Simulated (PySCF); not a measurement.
Gas-phase reaction: Al(CH₃)₂NH₂ + 3 CH₂NH ⇌ Al(CH₃)₃ + 2 NH₃ + 2 HNC

Computed with PySCF and rigid-rotor harmonic-oscillator thermochemistry at 1 bar. † marks an energy on the PBE0/def2-TZVP geometry and frequencies; other levels use their own. MP2 freezes the core. 6-31G* has spherical d functions here. All species are closed-shell singlets. B3LYP is the form with VWN-RPA correlation. Methyl groups turn as free rotors in Al(CH₃)₂NH₂, Al(CH₃)₃. Al(CH₃)₂NH₂, CH₂NH: computed as isolated molecules; such fragments, hydroxides, amides, oligomers or adducts are transient or little studied in the gas. MP2 isn't extrapolated to the basis-set limit; its ΔH°(298 K) is 106.0 kJ in def2-SVP and 95.7 kJ in def2-TZVPP. The harmonic model lacks anharmonicity and excited electronic states, which grow with temperature; levels with a mode under 35 cm⁻¹ are left out.

ΔH° and ΔS° at 298 K: B3LYP/6-31G* 163 kJ, 118 J/K; HF/6-31G* 84 kJ, 116 J/K; M06-2X/def2-TZVP† 101 kJ, 117 J/K; MP2/def2-SVP† 106 kJ, 117 J/K.

With the heat capacities included, give log10 K (1 bar) at 800, 1200, 1400, 1800, 2000 K from B3LYP/6-31G*, HF/6-31G*, M06-2X/def2-TZVP†, MP2/def2-SVP†.


| T (K) | B3LYP/6-31G* | HF/6-31G* | M06-2X/def2-TZVP† | MP2/def2-SVP† |
|---|---|---|---|---|
| 800 | -4.0 | 1.1 | 0.0 | -0.3 |
| 1200 | -0.3 | 3.1 | 2.4 | 2.2 |
| 1400 | 0.7 | 3.7 | 3.1 | 2.9 |
| 1800 | 2.1 | 4.4 | 3.9 | 3.8 |
| 2000 | 2.6 | 4.7 | 4.2 | 4.1 |
